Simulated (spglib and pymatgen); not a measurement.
SmBr3: one structure

```cif
data_Br12Sm4
_chemical_formula_sum 'Sm4 Br12'
_space_group_name_H-M_alt 'Cmcm'
_space_group_IT_number 63
_space_group_name_Hall '-C 2c 2'
_cell_length_a 4.05175
_cell_length_b 13.17514
_cell_length_c 9.17688
_cell_angle_alpha 90.000
_cell_angle_beta 90.000
_cell_angle_gamma 90.000
loop_
_space_group_symop_operation_xyz
  'x, y, z'
  '-x, -y, -z'
  '-x, -y, z+1/2'
  'x, y, -z+1/2'
  'x, -y, -z'
  '-x, y, z'
  '-x, y, -z+1/2'
  'x, -y, z+1/2'
  'x+1/2, y+1/2, z'
  '-x+1/2, -y+1/2, -z'
  '-x+1/2, -y+1/2, z+1/2'
  'x+1/2, y+1/2, -z+1/2'
  'x+1/2, -y+1/2, -z'
  '-x+1/2, y+1/2, z'
  '-x+1/2, y+1/2, -z+1/2'
  'x+1/2, -y+1/2, z+1/2'
loop_
_atom_site_label
_atom_site_type_symbol
_atom_site_symmetry_multiplicity
_atom_site_Wyckoff_symbol
_atom_site_fract_x
_atom_site_fract_y
_atom_site_fract_z
_atom_site_occupancy
Sm1 Sm 4 c 0.00000 0.24243 0.25000 1
Br1 Br 8 f 0.00000 0.14919 0.56656 1
Br2 Br 4 c 0.00000 0.58782 0.25000 1
```

Compute the powder pattern for Cu Kα radiation (λ = 1.54184 Å).

Simulated powder pattern, Cu Kα, λ = 1.54184 Å (kinematic, ideal powder, no thermal factors, no anomalous dispersion; the 30 strongest lines at most, above 1 %, up to 2θ = 90°):

```csv
2θ (°),d (Å),I/Imax (%),hkl
13.44,6.588,77,(020)
19.34,4.588,19,(002)
23.63,3.765,9.8,(022)
24.96,3.568,7.4,(111)
30.01,2.978,26,(130)
30.20,2.960,29,(112)
31.59,2.833,100,(131)
32.27,2.774,42,(023)
33.49,2.676,24,(042)
35.95,2.498,8.9,(132)
37.47,2.400,54,(113)
39.27,2.294,10,(004)
42.07,2.148,24,(151)
42.36,2.134,23,(133)
44.73,2.026,23,(200)
45.58,1.990,7.3,(152)
45.81,1.981,27,(062)
46.92,1.936,6.8,(220)
56.22,1.636,17,(223)
57.02,1.615,10,(242)
58.15,1.586,7.7,(064)
59.13,1.562,20,(135)
60.54,1.529,7.9,(006)
65.96,1.416,18,(262)
66.20,1.412,12,(155)
74.18,1.278,8.4,(331)
75.76,1.255,15,(193)
76.23,1.249,6.9,(264)
77.61,1.230,6.3,(313)
78.33,1.221,7.6,(206)
```

The structure is the DFT-relaxed one (GGA, GGA+U or r2SCAN) of Materials Project entry mp-27976. Worked out with spglib and pymatgen to 0.01 Å.
